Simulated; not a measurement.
We look at the energy change on adding 7 O + O2 to slab B from O2 (gas). Reaction: cell B + 9/2 O2 (gas) → cell A. The sign is products less reactants.

Cell A: a slab of TiN (rock salt, Fm-3m) cut along (100), 73 atoms, square cell of 8.49 Å (72.1 Å²), symmetry P1 within 0.02 Å, 9.8 Å thick under 17 Å of vacuum, in-plane vectors held at the crystal's; planes from bottom to top: Ti8N8 × 4 | O8 | O, its two faces unlike (dipole correction applied); added, foreign or displaced atoms, above the top plane and within the planes: two times TiO bound through Ti to 4 N at 2.19–2.23 Å; O2 bound through O to 1 Ti at 2.24 Å; five times O bound to 1 Ti at 1.61 Å; partly filled levels (a metallic host or states in the gap) with PBE; against B it holds 7 O + O2 more, on a cell with 16 atoms a plane; spin state with PBE: parallel moments, net moment 2.0 μB a cell, k-point mesh 3×3×1.
```
CELL_PARAMETERS angstrom
      8.49406     0.00000     0.00000
      0.00000     8.49406     0.00000
      0.00000     0.00000    26.35437
ATOMIC_POSITIONS crystal
  N  0.75085 0.50009 0.38225
  N  0.75070 0.75237 0.29861
  N  0.74344 0.50009 0.54102
  N  0.75243 0.75412 0.45983
  Ti 0.74953 0.74409 0.38075
  Ti 0.75042 0.50010 0.30525
  Ti 0.74777 0.74788 0.56455
  Ti 0.75446 0.50007 0.46341
  N  0.75067 0.00010 0.37763
  N  0.75069 0.24782 0.29862
  N  0.74974 0.00006 0.54209
  N  0.75244 0.24605 0.45984
  Ti 0.74953 0.25610 0.38075
  Ti 0.74976 0.00009 0.30340
  Ti 0.74787 0.25222 0.56450
  Ti 0.75173 0.00009 0.47067
  N  0.50024 0.24947 0.38096
  N  0.49889 0.50009 0.29892
  N  0.50113 0.25635 0.54044
  N  0.49894 0.50011 0.46408
  Ti 0.50569 0.50013 0.38191
  Ti 0.49871 0.25069 0.30487
  Ti 0.50546 0.50010 0.54310
  Ti 0.50063 0.24543 0.46486
  N  0.50024 0.75073 0.38096
  N  0.50266 0.00010 0.29795
  N  0.50111 0.74388 0.54045
  N  0.50261 0.00010 0.46082
  Ti 0.49271 0.00007 0.38000
  Ti 0.49870 0.74950 0.30487
  Ti 0.49908 0.00013 0.56007
  Ti 0.50063 0.75473 0.46484
  N  0.24980 0.50009 0.37948
  N  0.24983 0.74790 0.29814
  N  0.25647 0.50012 0.54045
  N  0.24815 0.74953 0.46018
  Ti 0.25118 0.75719 0.38045
  Ti 0.25080 0.50008 0.30452
  Ti 0.25393 0.74730 0.56312
  Ti 0.24486 0.50006 0.46667
  N  0.24978 0.00009 0.38213
  N  0.24984 0.25229 0.29814
  N  0.25122 0.00012 0.54113
  N  0.24815 0.25065 0.46017
  Ti 0.25118 0.24300 0.38044
  Ti 0.25075 0.00010 0.30418
  Ti 0.25401 0.25299 0.56331
  Ti 0.24891 0.00013 0.46813
  N  0.00005 0.24974 0.37932
  N  0.00253 0.50009 0.29810
  N  0.00014 0.25102 0.54161
  N  0.00212 0.50007 0.46081
  Ti 0.99419 0.50011 0.38007
  Ti 0.00155 0.25036 0.30370
  Ti 0.99906 0.50015 0.56050
  Ti 0.00022 0.24877 0.46968
  N  0.00005 0.75045 0.37933
  N  0.99720 0.00010 0.29827
  N  0.00009 0.74923 0.54158
  N  0.99841 0.00011 0.46062
  Ti 0.00736 0.00008 0.37975
  Ti 0.00156 0.74983 0.30370
  Ti 0.00220 0.00007 0.56198
  Ti 0.00020 0.75142 0.46965
  O  0.73689 0.74055 0.62529
  O  0.73760 0.26002 0.62525
  O  0.51288 0.49855 0.62810
  O  0.49752 0.00075 0.62109
  O  0.26040 0.73719 0.62395
  O  0.26025 0.26392 0.62412
  O  0.99576 0.50056 0.62148
  O  0.00007 0.00024 0.62298
  O  0.44782 0.50734 0.66872
```

Cell B: a slab of TiN (rock salt, Fm-3m) cut along (100), 64 atoms, square cell of 8.49 Å (72.1 Å²), symmetry P4/nmm within 0.02 Å, 6.4 Å thick under 16 Å of vacuum, in-plane vectors held at the crystal's; planes from bottom to top: Ti8N8 × 4; all atoms within 0.5 Å of the crystal's sites, so no reconstruction; partly filled levels (a metallic host or states in the gap) with PBE; spin state with PBE: run without spin, k-point mesh 3×3×1.
```yaml
crystal:
  lattice:
    - [8.49406, 0.00000, 0.00000]
    - [0.00000, 8.49406, 0.00000]
    - [0.00000, 0.00000, 22.37055]
  atoms:
    - { symbol: N, position: [0.75000, 0.50000, 0.45157] }
    - { symbol: N, position: [0.75000, 0.75000, 0.35620] }
    - { symbol: N, position: [0.75000, 0.50000, 0.64380] }
    - { symbol: N, position: [0.75000, 0.75000, 0.54843] }
    - { symbol: Ti, position: [0.75000, 0.75000, 0.45465] }
    - { symbol: Ti, position: [0.75000, 0.50000, 0.36406] }
    - { symbol: Ti, position: [0.75000, 0.75000, 0.63594] }
    - { symbol: Ti, position: [0.75000, 0.50000, 0.54535] }
    - { symbol: N, position: [0.75000, 0.00000, 0.45157] }
    - { symbol: N, position: [0.75000, 0.25000, 0.35620] }
    - { symbol: N, position: [0.75000, 0.00000, 0.64380] }
    - { symbol: N, position: [0.75000, 0.25000, 0.54843] }
    - { symbol: Ti, position: [0.75000, 0.25000, 0.45465] }
    - { symbol: Ti, position: [0.75000, 0.00000, 0.36406] }
    - { symbol: Ti, position: [0.75000, 0.25000, 0.63594] }
    - { symbol: Ti, position: [0.75000, 0.00000, 0.54535] }
    - { symbol: N, position: [0.50000, 0.25000, 0.45157] }
    - { symbol: N, position: [0.50000, 0.50000, 0.35620] }
    - { symbol: N, position: [0.50000, 0.25000, 0.64380] }
    - { symbol: N, position: [0.50000, 0.50000, 0.54843] }
    - { symbol: Ti, position: [0.50000, 0.50000, 0.45465] }
    - { symbol: Ti, position: [0.50000, 0.25000, 0.36406] }
    - { symbol: Ti, position: [0.50000, 0.50000, 0.63594] }
    - { symbol: Ti, position: [0.50000, 0.25000, 0.54535] }
    - { symbol: N, position: [0.50000, 0.75000, 0.45157] }
    - { symbol: N, position: [0.50000, 0.00000, 0.35620] }
    - { symbol: N, position: [0.50000, 0.75000, 0.64380] }
    - { symbol: N, position: [0.50000, 0.00000, 0.54843] }
    - { symbol: Ti, position: [0.50000, 0.00000, 0.45465] }
    - { symbol: Ti, position: [0.50000, 0.75000, 0.36406] }
    - { symbol: Ti, position: [0.50000, 0.00000, 0.63594] }
    - { symbol: Ti, position: [0.50000, 0.75000, 0.54535] }
    - { symbol: N, position: [0.25000, 0.50000, 0.45157] }
    - { symbol: N, position: [0.25000, 0.75000, 0.35620] }
    - { symbol: N, position: [0.25000, 0.50000, 0.64380] }
    - { symbol: N, position: [0.25000, 0.75000, 0.54843] }
    - { symbol: Ti, position: [0.25000, 0.75000, 0.45465] }
    - { symbol: Ti, position: [0.25000, 0.50000, 0.36406] }
    - { symbol: Ti, position: [0.25000, 0.75000, 0.63594] }
    - { symbol: Ti, position: [0.25000, 0.50000, 0.54535] }
    - { symbol: N, position: [0.25000, 0.00000, 0.45157] }
    - { symbol: N, position: [0.25000, 0.25000, 0.35620] }
    - { symbol: N, position: [0.25000, 0.00000, 0.64380] }
    - { symbol: N, position: [0.25000, 0.25000, 0.54843] }
    - { symbol: Ti, position: [0.25000, 0.25000, 0.45465] }
    - { symbol: Ti, position: [0.25000, 0.00000, 0.36406] }
    - { symbol: Ti, position: [0.25000, 0.25000, 0.63594] }
    - { symbol: Ti, position: [0.25000, 0.00000, 0.54535] }
    - { symbol: N, position: [0.00000, 0.25000, 0.45157] }
    - { symbol: N, position: [0.00000, 0.50000, 0.35620] }
    - { symbol: N, position: [0.00000, 0.25000, 0.64380] }
    - { symbol: N, position: [0.00000, 0.50000, 0.54843] }
    - { symbol: Ti, position: [0.00000, 0.50000, 0.45465] }
    - { symbol: Ti, position: [0.00000, 0.25000, 0.36406] }
    - { symbol: Ti, position: [0.00000, 0.50000, 0.63594] }
    - { symbol: Ti, position: [0.00000, 0.25000, 0.54535] }
    - { symbol: N, position: [0.00000, 0.75000, 0.45157] }
    - { symbol: N, position: [0.00000, 0.00000, 0.35620] }
    - { symbol: N, position: [0.00000, 0.75000, 0.64380] }
    - { symbol: N, position: [0.00000, 0.00000, 0.54843] }
    - { symbol: Ti, position: [0.00000, 0.00000, 0.45465] }
    - { symbol: Ti, position: [0.00000, 0.75000, 0.36406] }
    - { symbol: Ti, position: [0.00000, 0.00000, 0.63594] }
    - { symbol: Ti, position: [0.00000, 0.75000, 0.54535] }
```

Reference: an isolated O2 molecule (triplet) in a box of 11 × 11 × 13 Å.

Computed with an electronic-structure code (plane waves, PAW), the program's default PAW set, cutoff 420 eV, 500 eV for r2SCAN. The structures are at rest with PBE, within the held lattices; other levels are single points on them. Neutral cells; Fermi-Dirac smearing of at most 0.05 eV in the solids, energies taken to zero width. The lattices are those relaxed with PBE, so at other levels the solids can be strained, which adds to the spread. Larger cells are relaxed from a start prepared with the learned potential CHGNet, on a coarser mesh till forces fall under 0.03 eV/Å, which some starts already meet. A dispersion term (D3(BJ), or D4 for r2SCAN) was computed beside these levels and is taken off wherever the name lacks it. No zero-point or thermal terms. No structure search was made; lower ones may exist. No search over spin orders was made beyond those shown. No correction for cell size.

Q: What is the computed value (PBE)?

A: -13.52 eV, for cell B + 9/2 O2 (gas) → cell A.

Q: List the value at the remaining levels and say how far they part.

A: 
```csv
Functional,value (eV),less PBE
r2SCAN,-15.75,-2.23
```

The levels shown span 2.23 eV, from r2SCAN (-15.75) to PBE (-13.52).

The program is a code for electronic structure.
